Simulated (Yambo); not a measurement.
Quantum ESPRESSO input (LDA, PseudoDojo standard norm-conserving files, scalar-relativistic) whose wavefunctions are converted with p2y:

```
&CONTROL
  calculation = 'nscf'
  pseudo_dir = './pseudo'
  outdir = './out'
/
&SYSTEM
  ibrav = 0
  nat = 7
  ntyp = 3
  ecutwfc = 80.0
  ecutrho = 320.0
  occupations = 'fixed'
  force_symmorphic = .true.
  nbnd = 275
/
&ELECTRONS
  conv_thr = 7.000000000000001e-09
  diago_full_acc = .true.
  diago_thr_init = 1e-08
/
ATOMIC_SPECIES
Cl 35.4500 Cl.upf
Ca 40.0780 Ca.upf
As 74.9216 As.upf
CELL_PARAMETERS angstrom
  5.756170000000   0.000000000000   0.000000000000
  0.000000000000   5.756170000000   0.000000000000
  0.000000000000   0.000000000000   5.756170000000
ATOMIC_POSITIONS crystal
Cl   0.500000000000   0.000000000000   0.500000000000
Cl   0.000000000000   0.500000000000   0.500000000000
Cl   0.500000000000   0.500000000000   0.000000000000
Ca   0.500000000000   0.000000000000   0.000000000000
Ca   0.000000000000   0.500000000000   0.000000000000
Ca   0.000000000000   0.000000000000   0.500000000000
As   0.000000000000   0.000000000000   0.000000000000
K_POINTS automatic
1 1 1 0 0 0
```

Yambo's initialisation report on symmetry, reciprocal space, the k grid and the gaps on this mesh:

```
  [02.02] Symmetries
  ==================

  Inversion symmetry    : yes
  Spatial inversion     : yes
  Inversion index       :  25
  K-space Time-reversal : no
  Magnetic symmetries   : no
  Group table correct   : yes
  Symmetries units      :  [cc]

  [02.03] Reciprocal space
  ========================

  nG shells         :   802
  nG charge         :  124289
  nG WFs            :  15515
  nC WFs            :  15515
  G-vecs. in first 80 shells:  [ Number ]
     1    7   19   27   33   57   81   93  123
    147   171   179   203   251   257   305   341   365
    389   437   461   485   515   587   619   691   739
    751   799   847   895   925   949  1021  1045  1141
   1189  1213  1237  1309  1357  1365  1419  1503  1551
   1575  1647  1743  1791  1839  1863  1935  2007  2103
   2109  2205  2301  2325  2373  2469  2517  2553  2601
    2721   2777   2801   2897   2945   2969   3071   3119   3191
    3239   3287   3407   3431   3575   3695   3743   3791
  ...
  Shell energy in first 80 shells:  [ mHa ]
    0.00000      166.826      333.653      500.479      667.306      834.132      1000.96      1334.61      1501.44
    1668.26      1835.09      2001.92      2168.74      2335.57      2669.22      2836.05      3002.88      3169.70
    3336.53      3503.35      3670.18      4003.83      4170.66      4337.49      4504.31      4837.97      5004.79
    5338.44      5505.27      5672.10      5838.92      6005.75      6172.58      6339.40      6673.06      6839.88
    7006.71      7173.54      7340.36      7507.19      7674.01      8007.67      8174.49      8341.32      8508.15
    8674.97      8841.80      9008.63      9342.28      9509.10      9675.93      9842.76      10176.4      10343.2
    10676.9      10843.7      11010.5      11177.4      11344.2      11511.0      11677.8      12011.5      12178.3
    12345.2      12512.0      12678.8      12845.6      13012.5      13346.1      13512.9      13679.8      13846.6
    14013.4      14180.2      14347.1      14680.7      14847.5      15014.4      15181.2      15514.9
  ...

  [02.04] K-grid lattice
  ======================

  Compatible Grid is   : 0D
  K lattice UC volume  :  0.192727 [a.u.]

  IBZ K-points                                      :  1
  BZ  K-points                                      :  1

  K/Q-points units:
  rlu = crystal or reduced units; cc = cartesian coordinates; iku = interal k-units

  K [1]          [rlu]:  0.000000  0.000000  0.000000
         WF components:  15515

  [02.05] Energies & Occupations
  ==============================

  [X] === General ===
  [X] Electronic Temperature                        :  0.000000  0.000000 [eV K]
  [X] Bosonic    Temperature                        :  0.000000  0.000000 [eV K]
  [X] Finite Temperature mode                       : no
  [X] El. density                                   :  0.34605E+24 [cm-3]
  [X] Fermi Level                                   :  5.331574 [eV]

  [X] === Gaps and Widths ===
  [X] Conduction Band Min                           :  1.644297 [eV]
  [X] Valence Band Max                              :  0.000000 [eV]
  [X] Filled Bands                                  :   33
  [X] Empty Bands                                   :   34  275
  [X] Direct Gap                                    :  1.644297 [eV]
  [X] Direct Gap localized at k                     :  1
```
The gaps are LDA values on this mesh alone; only operations without fractional translations are kept.

Spin-orbit coupling is not included.

Geometry of the Materials Project entry, not relaxed at this level.
